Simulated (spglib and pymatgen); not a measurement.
Simulated powder pattern, Co Kα, λ = 1.79026 Å (kinematic, ideal powder, no thermal factors, no anomalous dispersion; the 14 strongest lines at most, above 1 %, up to 2θ = 90°):

| 2θ (°) | I/Imax (%) |
|---|---|
| 20.66 | 10 |
| 36.60 | 21 |
| 37.30 | 44 |
| 42.04 | 54 |
| 42.40 | 36 |
| 43.14 | 100 |
| 48.18 | 27 |
| 53.36 | 22 |
| 56.94 | 15 |
| 57.82 | 28 |
| 65.82 | 8.5 |
| 70.15 | 16 |
| 77.58 | 20 |
| 79.86 | 9.3 |

Which structure gives this pattern?
A. Tb2(B2Rh3)3, P6/mmm (No. 191), a = b = 5.5718 Å, c = 8.5262 Å, α = β = 90.00°, γ = 120.00°
B. Dy2(B2Rh3)3, P6/mmm (No. 191), a = b = 5.5650 Å, c = 8.5264 Å, α = β = 90.00°, γ = 120.00°
C. SrBPd4, Pnma (No. 62), a = 6.1500 Å, b = 5.5796 Å, c = 12.0197 Å, α = β = γ = 90.00°
D. Sr3(B3Rh4)2, Fmmm (No. 69), a = 5.5784 Å, b = 9.9832 Å, c = 17.1046 Å, α = β = γ = 90.00°

D, Sr3(B3Rh4)2, Fmmm (No. 69), a = 5.5784 Å, b = 9.9832 Å, c = 17.1046 Å, α = β = γ = 90.00°

Other candidates: Dy2(B2Rh3)3, DFT-relaxed, Materials Project mp-1225361; Tb2(B2Rh3)3, DFT-relaxed, Materials Project mp-1217714; SrBPd4, DFT-relaxed, Materials Project mp-1191090.

Coordinates from mp-568771 of the Materials Project (computed, not measured). (spglib and pymatgen; tolerance 0.01 Å.)
